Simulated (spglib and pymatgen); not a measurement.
Mn2AsHO5 in Pnnm

```cif
data_H4As4Mn8O20
_chemical_formula_sum 'Mn8 H4 As4 O20'
_space_group_name_H-M_alt 'Pnnm'
_space_group_IT_number 58
_space_group_name_Hall '-P 2 2n'
_cell_length_a 8.53296
_cell_length_b 8.70323
_cell_length_c 6.29932
_cell_angle_alpha 90.000
_cell_angle_beta 90.000
_cell_angle_gamma 90.000
loop_
_atom_site_label
_atom_site_type_symbol
_atom_site_symmetry_multiplicity
_atom_site_Wyckoff_symbol
_atom_site_fract_x
_atom_site_fract_y
_atom_site_fract_z
_atom_site_occupancy
Mn1 Mn 4 e 0.00000 0.00000 0.24910 1
Mn2 Mn 4 g 0.14140 0.63200 0.00000 1
H1 H 4 g 0.78360 0.08330 0.00000 1
As1 As 4 g 0.24500 0.25420 0.00000 1
O1 O 4 g 0.11270 0.87120 0.00000 1
O2 O 4 g 0.41780 0.35320 0.00000 1
O3 O 4 g 0.10350 0.39160 0.00000 1
O4 O 8 h 0.22440 0.13910 0.21750 1
```

How many optical modes are there at Γ, of which symmetry, and which show in IR and Raman spectra?

Point group mmm, 36 atoms in the primitive cell, 108 modes. Γ = 16Ag + 16B1g + 11B2g + 11B3g + 10Au + 10B1u + 17B2u + 17B3u. Acoustic: B1u + B2u + B3u. IR active: 9B1u + 16B2u + 16B3u. Raman active: 16Ag + 16B1g + 11B2g + 11B3g. Silent: 10Au. (Labels as in phonopy's character tables, standard setting.)

Which tensor components does the point group allow?


| Item | Result |
|---|---|
| Point group | mmm |
| Centre of inversion | yes |
| Chiral (Sohncke) group | no |
| Spontaneous polarisation | forbidden |
| Dielectric tensor | 3 independent; non-zero ε11, ε22, ε33 |
| Piezoelectric tensor | all zero |
| Elastic tensor | 9 independent; non-zero C11, C12, C13, C22, C23, C33, C44, C55, C66 |

(Cartesian frame: a along x, b in the xy plane; Voigt indices.)

Structure: Materials Project mp-1202591, relaxed with DFT. Analysis: spglib and pymatgen, 0.01 Å.
